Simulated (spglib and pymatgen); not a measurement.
## Rb3YF6: one structure

```cif
data_F24Rb12Y4
_chemical_formula_sum 'Rb12 Y4 F24'
_space_group_name_H-M_alt 'Fm-3m'
_space_group_IT_number 225
_space_group_name_Hall '-F 4 2 3'
_cell_length_a 9.54359
_cell_length_b 9.54359
_cell_length_c 9.54359
_cell_angle_alpha 90.000
_cell_angle_beta 90.000
_cell_angle_gamma 90.000
loop_
_atom_site_label
_atom_site_type_symbol
_atom_site_symmetry_multiplicity
_atom_site_Wyckoff_symbol
_atom_site_fract_x
_atom_site_fract_y
_atom_site_fract_z
_atom_site_occupancy
Rb1 Rb 8 c 0.25000 0.25000 0.25000 1
Rb2 Rb 4 b 0.50000 0.50000 0.50000 1
Y1 Y 4 a 0.00000 0.00000 0.00000 1
F1 F 24 e 0.00000 0.00000 0.22601 1
```

Question: With the formal charges Rb +1, Y +3, F -1, give the electrostatic site potentials and the Ewald energy per formula unit.

Answer: Ewald energy -85.72 eV per Rb3YF6 (-8271 kJ/mol). Potentials: Rb (8c) -8.08 V, Rb (4b) -11.04 V, Y (4a) -27.04 V, F (24e) 10.52 V (zero of potential: the cell average). This is the point-charge term alone, without repulsion, polarisation or covalency.

The structure is the DFT-relaxed one (GGA, GGA+U or r2SCAN) of Materials Project entry mp-1113917. By spglib and pymatgen, symprec 0.01 Å.
